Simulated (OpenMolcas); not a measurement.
## Convergence of the spin-orbit step for [HoCl5]2-

System: [HoCl5]2-, a model complex in vacuum: trigonal bipyramidal, Ho–Cl 2.52 Å; shape imposed, not necessarily the one it adopts; 4f10.

```xyz
6

Ho     0.0000     0.0000     0.0000
Cl     0.0000     0.0000     2.5250
Cl     0.0000     0.0000    -2.5250
Cl     2.5250     0.0000     0.0000
Cl    -1.2625     2.1867     0.0000
Cl    -1.2625    -2.1867     0.0000
```

Common level: SA-CASSCF(10,7) on the 4f orbitals, ANO-RCC-VDZP on Ho and ANO-RCC-VDZ on Cl, scalar-relativistic DKH2, RICD integrals (OpenMolcas 26.06).

Spin-orbit RASSI and SINGLE_ANISO on CASSCF energies, with different sets of spin-free states. Levels are above the lowest one; g and D belong to the lowest multiplet, D without its spin-spin part.

```csv
spin-free states coupled,spin-orbit states,lowest levels (cm⁻¹),g values,χT at 300 K (cm³ K/mol),relative time of the spin-orbit step
35 quintets,175,"196, 200, 205, 221, 230","0.00, 0.00, 19.98",14.00,1
35 quintets + 15 triplets,220,"185, 191, 196, 210, 218","0.00, 0.00, 19.88",13.86,1
35 quintets + 26 triplets,253,"185, 191, 196, 210, 218","0.00, 0.00, 19.88",13.86,2
35 quintets + 60 triplets,355,"186, 190, 194, 209, 218","0.00, 0.00, 19.87",13.85,4
```

Times are rough, from shared cores. The minimal active space holds the metal's open shell only. All energies are vertical, at one fixed geometry that need not be a minimum. CASSCF on this space leaves out dynamic correlation. Anions stand alone here, with no counter-ions or solvent. Lower spins are CI roots on the orbitals of the highest spin, cut at a set number of roots.
